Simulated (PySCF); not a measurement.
Gas-phase reaction: 3 SiF4 + 3 O → Si3O3 + 6 F2

Energies from PySCF (xtb for GFN2), thermal terms from the rigid-rotor harmonic-oscillator model, ideal gas at 1 bar. † marks an energy on the PBE0/def2-TZVP geometry and frequencies; other levels use their own. CCSD(T) freezes the core. Open shells (unrestricted): O (multiplicity 3, electronic degeneracy 9); the rest are closed-shell singlets. GFN2 has no spin-polarisation term. Spin-orbit splitting is ignored; it lowers the true energy and changes the entropy of O. Si3O3: computed as isolated molecules; such fragments, hydroxides, amides, oligomers or adducts are transient or little studied in the gas. CCSD(T) isn't extrapolated to the basis-set limit; its ΔH°(298 K) is 3167.1 kJ in def2-SVP and 3334.1 kJ in def2-TZVPP. The harmonic model lacks anharmonicity and excited electronic states, which grow with temperature; levels with a mode under 35 cm⁻¹ are left out. Soft modes under 120 cm⁻¹ make the harmonic entropy rough for Si3O3.

ΔH° and ΔS° at 298 K: CCSD(T)/def2-SVP† 3167 kJ, 206 J/K; CCSD(T)/def2-TZVPP† 3334 kJ, 206 J/K; GFN2-xTB 1303 kJ, 174 J/K.

### Question
With the heat capacities included, give log10 K (1 bar) at 600, 800, 1000, 1400, 1800 K from CCSD(T)/def2-SVP†, CCSD(T)/def2-TZVPP†, GFN2-xTB.

### Answer
```tsv
T (K)	CCSD(T)/def2-SVP†	CCSD(T)/def2-TZVPP†	GFN2-xTB
600	-265.1	-279.6	-104.4
800	-196.3	-207.2	-76.1
1000	-155.1	-163.9	-59.2
1400	-108.2	-114.4	-40.0
1800	-82.2	-87.0	-29.4
```
